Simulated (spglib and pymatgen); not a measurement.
```cif
data_Br10RuTb6
_chemical_formula_sum 'Tb6 Ru1 Br10'
_space_group_name_H-M_alt 'P-1'
_space_group_IT_number 2
_space_group_name_Hall '-P 1'
_cell_length_a 7.36037
_cell_length_b 9.11783
_cell_length_c 9.14601
_cell_angle_alpha 108.269
_cell_angle_beta 96.938
_cell_angle_gamma 106.030
loop_
_space_group_symop_operation_xyz
  'x, y, z'
  '-x, -y, -z'
loop_
_atom_site_label
_atom_site_type_symbol
_atom_site_symmetry_multiplicity
_atom_site_Wyckoff_symbol
_atom_site_fract_x
_atom_site_fract_y
_atom_site_fract_z
_atom_site_occupancy
Tb1 Tb 2 i 0.12280 0.04540 0.75500 1
Tb2 Tb 2 i 0.97160 0.29670 0.09200 1
Tb3 Tb 2 i 0.37120 0.14120 0.18550 1
Ru1 Ru 1 a 0.00000 0.00000 0.00000 1
Br1 Br 2 i 0.45240 0.81930 0.08580 1
Br2 Br 2 i 0.35840 0.46080 0.27640 1
Br3 Br 2 i 0.25760 0.08590 0.46120 1
Br4 Br 2 i 0.79720 0.26330 0.35490 1
Br5 Br 2 i 0.08930 0.37130 0.82440 1
```

Problem. Do the factor-group analysis of the Γ-point phonons.

Solution. Point group -1, 17 atoms in the primitive cell, 51 modes. Γ = 24Ag + 27Au. Acoustic: 3Au. IR active: 24Au. Raman active: 24Ag. Silent: none. (Labels as in phonopy's character tables, standard setting.)

Structure: Materials Project mp-1188684, relaxed with DFT. Worked out with spglib and pymatgen to 0.01 Å.
